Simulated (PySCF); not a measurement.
CH₆O₃Si₂, SMILES O=C[SiH2][SiH](O)O. Atoms are numbered in the order given.

```xyz
12

O      1.7705     0.5550    -1.2535
C      2.0581     0.0087    -0.2050
Si     0.7482    -1.0199     0.8116
Si    -1.2724    -0.0587     0.1041
O     -1.0388     0.2413    -1.5102
O     -1.4051     1.3109     1.0493
H      3.1142     0.0941     0.1715
H      1.1126    -0.9655     2.2569
H      0.9207    -2.4252     0.3305
H     -2.4981    -0.8939     0.2069
H     -0.1163     0.4867    -1.7184
H     -2.1554     1.8944     0.8781
```
Charge 0, spin multiplicity 1.

The structure is a stationary point at B3LYP-D3(BJ)/def2-SVP. The structure was generated by enumeration, and PubChem lists no compound with its InChIKey, so it may never have been made. The values are those of a single conformer.

Calculation: SMD-ωB97X/6-31G* (PySCF).

Solvation free energies are E(SMD) − E(gas) at the gas-phase geometry, for 1 M in both phases. In vacuum the dipole moment is 1.87 D.

Computed solvation free energies in water, N,N-dimethylformamide, tetrahydrofuran:
```json
[
 {"solvent": "water", "ΔG(solv) (kcal/mol)": "-6.6", "its non-electrostatic (CDS) part": "4.9", "dipole (D)": "2.58"},
 {"solvent": "N,N-dimethylformamide", "ΔG(solv) (kcal/mol)": "-6.1", "its non-electrostatic (CDS) part": "-1.0", "dipole (D)": "2.37"},
 {"solvent": "tetrahydrofuran", "ΔG(solv) (kcal/mol)": "-5.3", "its non-electrostatic (CDS) part": "-1.1", "dipole (D)": "2.29"}
]
```
